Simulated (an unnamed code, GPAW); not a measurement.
# Polarising Ta2NCl2 MXene bilayer, AA with a field along the normal

The dipole of the cell at several fields, atoms fixed. What does the strongest field give, and what length does the slope stand for?

How it was computed: GPAW 26.7.0, plane waves (500 eV), PAW setups, PBE, 12×12 mesh, a dipole layer in the vacuum; geometry relaxed without an applied field with the unnamed code. The cell's area is 8.02 Å², and e/ε0 = 180.95 V Å.

The runs, one held back:

| field (V/Å) | dipole (e Å) |
| --- | --- |
| −0.2 | −0.1566 |
| −0.1 | −0.0782 |
| −0.05 | −0.0391 |
| 0.05 | 0.0391 |
| 0.1 | 0.0783 |
| 0.2 | 0.1564 |
| 0.3 | ? |

**Question.** What is the dipole at 0.3 V/Å?

A: A line through the 6 points has the slope α = 0.782 e Å per V/Å and the intercept p₀ = −0.0000 e Å (r.m.s. residual 6.4e−05). At 0.3 V/Å it gives p = −0.0000 + 0.782 × 0.3 = 0.2347 e Å; the run gives 0.2349 e Å, so the response stays linear to 0.1 % of the induced part. Dividing by ε0 and the area: α/(ε0 A) = 0.782 × 180.95 / 8.02 = 17.65 Å, against 15.87 Å between the outer nuclei.

Caveats: This is the electronic response alone; ions that move would add to it in polar layers. Spin-polarised runs started from parallel moments; another order may lie lower. Spin-orbit coupling is left out, which matters for the heavier atoms here.

Measured cost of this study's runs, whether or not they are used above (Ta2NCl2, 10 atoms), on shared hosts:

| program | run | level | k-mesh | cutoff | hardware | runs | wall time |
| --- | --- | --- | --- | --- | --- | --- | --- |
| unnamed code | cell relaxation | PBE+D3(BJ), spin-polarised | 12×12×1 | 420 eV | 4 threads of Arm Neoverse V2 | 1 | 5.1 min |
